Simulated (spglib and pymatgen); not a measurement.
Total pair distribution g(r) of the ideal crystal, all pairs weighted alike, broadened by a Gaussian of σ = 0.08 Å:

| r (Å) | g(r) |
|---|---|
| 2.4 | 0.00 |
| 2.5 | 0.09 |
| 2.6 | 1.31 |
| 2.7 | 4.08 |
| 2.8 | 2.67 |
| 2.9 | 0.37 |
| 3.0 | 0.01 |
| 3.1 | 0.10 |
| 3.2 | 1.20 |
| 3.3 | 2.87 |
| 3.4 | 1.45 |
| 3.5 | 0.20 |
| 3.6 | 0.50 |
| 3.7 | 1.15 |
| 3.8 | 0.74 |
| 3.9 | 1.90 |
| 4.0 | 3.94 |
| 4.1 | 1.76 |
| 4.2 | 0.17 |
| 4.3 | 0.21 |
| 4.4 | 1.18 |
| 4.5 | 1.41 |
| 4.6 | 0.37 |
| 4.7 | 0.31 |
| 4.8 | 1.19 |
| 4.9 | 1.02 |
| 5.0 | 0.25 |
| 5.1 | 0.72 |
| 5.2 | 1.81 |
| 5.3 | 1.43 |
| 5.4 | 0.72 |
| 5.5 | 0.46 |
| 5.6 | 0.10 |
| 5.7 | 0.01 |
| 5.8 | 0.05 |
| 5.9 | 0.45 |
| 6.0 | 0.90 |

**Question.** To which candidate does the pair distribution belong?
A) Tm2TeS2, Immm (No. 71), a = 4.1196 Å, b = 5.2719 Å, c = 13.2488 Å, α = β = γ = 90.00°
B) Rb2Ni3S4, Fmmm (No. 69), a = 5.8621 Å, b = 9.9371 Å, c = 13.7585 Å, α = β = γ = 90.00°
C) CsTmS2, R-3m, hexagonal axes (No. 166), a = b = 4.0208 Å, c = 24.1636 Å, α = β = 90.00°, γ = 120.00°
D) RbTmS2, R-3m, hexagonal axes (No. 166), a = b = 4.0017 Å, c = 22.9195 Å, α = β = 90.00°, γ = 120.00°

**Answer.** D, RbTmS2, R-3m, hexagonal axes (No. 166), a = b = 4.0017 Å, c = 22.9195 Å, α = β = 90.00°, γ = 120.00°

Other candidates: Rb2Ni3S4, DFT-relaxed, Materials Project mp-1079718; CsTmS2, DFT-relaxed, Materials Project mp-9089; Tm2TeS2, DFT-relaxed, Materials Project mp-1216554.

Coordinates from mp-9368 of the Materials Project (computed, not measured). Worked out with spglib and pymatgen to 0.01 Å.
